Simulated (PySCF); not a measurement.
Gas-phase reaction: 6 CHCl + CCl₄ = 3 CH₂Cl₂ + 4 CCl

Method: PySCF energies (xtb for GFN2) plus ideal-gas RRHO corrections (1 bar). The comparison is the NASA 1993 polynomial table, which mixes measured and estimated data. After a fit of one offset per element over all species, the range-separated, M06-2X, PBE0/def2-QZVP and CCSD(T)/def2-TZVPP enthalpies, where run, lie to one side of the table for CCl (-67 kJ/mol): a fault of the table's entry, another state or a shared error of the levels is possible; this was not checked at source. † marks an energy on the PBE0/def2-TZVP geometry and frequencies; other levels use their own. MP2 freezes the core. Open shells (unrestricted): CCl (multiplicity 2, electronic degeneracy 4); the rest are closed-shell singlets. GFN2 has no spin-polarisation term. Spin-orbit splitting is ignored; it lowers the true energy and changes the entropy of CCl. For this reaction the table lies outside the span of B3LYP, CCSD(T), M06-2X, MP2, PBE0, r2SCAN, ωB97M-V, ωB97X-V in their largest bases here; which side is off was not settled. MP2 isn't extrapolated to the basis-set limit; its ΔH°(298 K) is -444.6 kJ in def2-SVP and -411.5 kJ in def2-TZVPP. The harmonic model lacks anharmonicity and excited electronic states, which grow with temperature; levels with a mode under 35 cm⁻¹ are left out. The table's entry may be an old estimate for CHCl, CCl (not checked at source).

log10 K (1 bar standard state):

```tsv
T (K)	table	GFN2-xTB	MP2/def2-SVP†	MP2/def2-TZVPP†	PBE0/def2-SVP†	r2SCAN/def2-TZVP†
600	2.1	8.9	38.1	35.2	39.4	39.6
1000	0.8	4.9	22.4	20.7	23.2	23.3
1400	0.3	3.2	15.7	14.5	16.3	16.4
1800	0.1	2.3	12.0	11.0	12.4	12.5
2500	-0.2	1.5	8.4	7.7	8.7	8.8
```
Ten kJ in ΔG° is worth 0.87 decades in K at 600 K and 0.21 at 2500 K.
